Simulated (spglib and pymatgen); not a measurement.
```cif
data_Cl24Cs8In4Li4
_chemical_formula_sum 'Cs8 Li4 In4 Cl24'
_space_group_name_H-M_alt 'Fm-3m'
_space_group_IT_number 225
_space_group_name_Hall '-F 4 2 3'
_cell_length_a 10.49355
_cell_length_b 10.49355
_cell_length_c 10.49355
_cell_angle_alpha 90.000
_cell_angle_beta 90.000
_cell_angle_gamma 90.000
loop_
_atom_site_label
_atom_site_type_symbol
_atom_site_symmetry_multiplicity
_atom_site_Wyckoff_symbol
_atom_site_fract_x
_atom_site_fract_y
_atom_site_fract_z
_atom_site_occupancy
Cs1 Cs 8 c 0.25000 0.25000 0.25000 1
Li1 Li 4 b 0.50000 0.50000 0.50000 1
In1 In 4 a 0.00000 0.00000 0.00000 1
Cl1 Cl 24 e 0.00000 0.00000 0.24439 1
```

**Question.** Decompose the zone-centre vibrations into irreducible representations and say which are IR or Raman active.

**Answer.** Point group m-3m, 10 atoms in the primitive cell, 30 modes. Γ = A1g + Eg + T1g + 2T2g + 5T1u + T2u. Acoustic: T1u. IR active: 4T1u. Raman active: A1g + Eg + 2T2g. Silent: T1g + T2u. (Labels as in phonopy's character tables, standard setting.)

Coordinates from mp-1113017 of the Materials Project (computed, not measured). By spglib and pymatgen, symprec 0.01 Å.
